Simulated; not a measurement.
Input (r2SCAN0/def2-TZVPD):

Input for the program:
```yaml
crystal:
  periodic: [false, false, false]
  atoms:
    - {symbol: B, position_ang: [-0.28913507, 0.24781066, 0.36912709]}
    - {symbol: F, position_ang: [-0.92344750, -0.54986262, -0.47887788]}
    - {symbol: O, position_ang: [1.02991167, 0.46492650, 0.35076032]}
    - {symbol: H, position_ang: [1.51740945, -0.00970168, -0.34181709]}
basis:
  gaussian:
    orbitals: def2-TZVPD
hamiltonian:
  xc: {name: r2SCAN0}
magnetization: {spin_polarized: true, initial_magnetization: 1}
output: {forces: true}
```

End of the output:

```
integrals: 0.03 GiB planned
597 factors; their error is unknown
0.20 GiB of the device are held for the grids
0.43 GiB of device memory are held for the factors and their scratch space
mean field: 0.47 GiB planned
mean field evaluation 1: about -5452.4033 eV, gradient 3.6e1 eV
mean field evaluation 2: about -5448.3979 eV, gradient 5.0e1 eV
mean field evaluation 4: about -5456.4443 eV, gradient 2.3e0 eV
mean field evaluation 8: about -5456.4597 eV, gradient 3.5e-2 eV
mean field evaluation 16: about -5456.4747 eV, gradient 1.1e-4 eV
mean field -5456.47471687 eV, -200.5217473135 hartree, gradient 2.5e-5 eV, S^2 0.752784; 0 other end points of the search recorded, 0 dependent functions left out
the calculation of the forces begins
reference -5456.47473496 eV, -200.5217479783 hartree; 12, 11 occupied and 114, 115 virtual orbitals, 597 factors
Total energy: -5456.47473496 eV, -200.5217479783 hartree
Atom 0 at    -0.289135     0.247811     0.369127 Å, force     0.027069    -0.148892    -0.189906 eV/Å
Atom 1 at    -0.923447    -0.549863    -0.478878 Å, force     0.249992     0.221304     0.219181 eV/Å
Atom 2 at     1.029912     0.464927     0.350760 Å, force    -0.030935    -0.263474    -0.318916 eV/Å
Atom 3 at     1.517409    -0.009702    -0.341817 Å, force    -0.246126     0.191063     0.289641 eV/Å
Dipole moment:     0.249367    -0.104411    -0.183249 e Å
```

It need not be the lowest isomer of its formula.
